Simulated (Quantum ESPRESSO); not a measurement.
Quantum ESPRESSO 7.5, DFT, PBE, plane waves, SSSP 1.1.2 efficiency PBE: zinc-blende GaAs, atoms displaced (Ga4As4), 8 atoms. Basis and mesh were picked for this test and aren't claimed converged.

```json
{
 "cell": "5.65, 5.65, 5.65 Å; 90, 90, 90°",
 "distance_to_the_nearest_atom": "2.37 to 2.48 Å",
 "task": "scf",
 "k mesh": "3×3×3",
 "ecutwfc": "45 Ry",
 "ecutrho": "360 Ry",
 "occupations": "smearing",
 "smearing": "gaussian",
 "degauss": "0.005 Ry",
 "conv_thr": "8e-09 Ry",
 "tprnfor": "true",
 "tstress": "false",
 "k-point pools (-nk)": "8",
 "diagonalization": "david (default)",
 "mixing_ndim": "8 (default)",
 "k-points computed": "14",
 "bands": "43",
 "electrons": "72",
 "G-vectors of the density": "140329",
 "FFT grid": "72×72×72"
}
```

Machine: one whole node, AMD EPYC (Zen 5), 96 cores on 1 socket, no SMT, 12 L3 cache groups.

Wall times, medians of two to five repeats, each run alone on the node (launch to exit). Unless noted, each process is bound to its own block of adjacent cores. The build: conda-forge: Open MPI 5.0, OpenMP, OpenBLAS 0.3.34 (pthreads), FFTW, ScaLAPACK, ELPA; another build can shift the numbers. Scratch files lie in a memory file system.

All on 24 ranks. The settings tried:
- mixing_mode = TF, mixing_beta = 1
- mixing_mode = plain, mixing_beta = 0.1
- mixing_mode = TF, mixing_beta = 0.7
- mixing_mode = local-TF, mixing_beta = 0.1
- mixing_mode = plain, mixing_beta = 1
- mixing_mode = plain (default), mixing_beta = 0.7 (default)
- mixing_mode = TF, mixing_beta = 0.1
- mixing_mode = local-TF, mixing_beta = 0.2
- mixing_mode = TF, mixing_beta = 0.2
- mixing_mode = plain, mixing_beta = 0.4
- mixing_mode = plain, mixing_beta = 0.2
- mixing_mode = TF, mixing_beta = 0.4

Task: Which setting needs the fewest SCF iterations, and is it also the fastest?

Result: Fewest SCF iterations: mixing_mode = plain (default), mixing_beta = 0.7 (default) (11). Shortest time: mixing_mode = plain (default), mixing_beta = 0.7 (default), 5.3 s. All converged.

```tsv
setting	SCF iterations	wall time
mixing_mode = plain (default), mixing_beta = 0.7 (default)	11	5.3 s
mixing_mode = TF, mixing_beta = 1	13	5.9 s
mixing_mode = plain, mixing_beta = 0.4	13	6.1 s
mixing_mode = plain, mixing_beta = 1	13	6.1 s
mixing_mode = TF, mixing_beta = 0.7	18	7.1 s
mixing_mode = plain, mixing_beta = 0.2	18	7.2 s
mixing_mode = TF, mixing_beta = 0.4	19	7.2 s
mixing_mode = local-TF, mixing_beta = 0.2	23	8.3 s
mixing_mode = TF, mixing_beta = 0.2	27	9.3 s
mixing_mode = TF, mixing_beta = 0.1	38	12 s
mixing_mode = plain, mixing_beta = 0.1	37	12 s
mixing_mode = local-TF, mixing_beta = 0.1	62	18 s
```

5 planned settings were not run, for want of time.
